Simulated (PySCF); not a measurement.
Mean polarisability (bohr³) of eight compounds of closed-shell metals: PBE beside HF, computed with PySCF for isolated molecules in the bases named; differences from unrounded values. The eight are the first of their class met in an unordered collection, after screening for sound electronic states; none was chosen by its value. Each molecule has one DFT geometry for both levels.

| molecule | basis | HF | PBE | difference |
|---|---|---|---|---|
| Al(H)(F)2(AsH3) (AlAsF2H4), SMILES [AsH3].[F][AlH][F] (of its parts, which are bonded in the computed structure), neutral, multiplicity 1 | def2-TZVP | 49.8 | 57.8 | 7.9 |
| Ga(OH)3(OH2) (GaH5O4), SMILES O.[Ga]([OH])([OH])[OH] (of its parts, which are bonded in the computed structure), neutral, multiplicity 1 | def2-TZVP | 35.8 | 45.4 | 9.5 |
| CH₅AlAsFO, SMILES C[O][Al]([F])[AsH2] | def2-TZVP | 66.1 | 75.6 | 9.5 |
| Ga(F)(OMe)(NH2) (CH5FGaNO), SMILES C[O][Ga]([NH2])[F] | def2-TZVP | 41.6 | 50.7 | 9.1 |
| AlClH₄O₂SSi, SMILES [S]([Al]([OH])[OH])[SiH2]Cl | def2-TZVP | 75.1 | 86.3 | 11.2 |
| Zn(F)(Et) (C2H5FZn), SMILES C[CH2][Zn][F] | def2-TZVP | 42.2 | 49.9 | 7.7 |
| Al(H)(OH)2(AsH3) (AlAsH₆O₂), SMILES [AsH3].[AlH]([OH])[OH] (of its parts, which are bonded in the computed structure), neutral, multiplicity 1 | def2-TZVP | 59.1 | 69.3 | 10.1 |
| Al(H)2(Cl)(OMe2) (C2H8AlClO), SMILES O(C)C.[Cl][AlH2] (of its parts, which are bonded in the computed structure), neutral, multiplicity 1 | def2-TZVP | 63.5 | 71.7 | 8.3 |

PBE lies below HF in 0 and above it in 8 of the eight; the mean signed difference is 9.2 and the largest 11.2 bohr³.
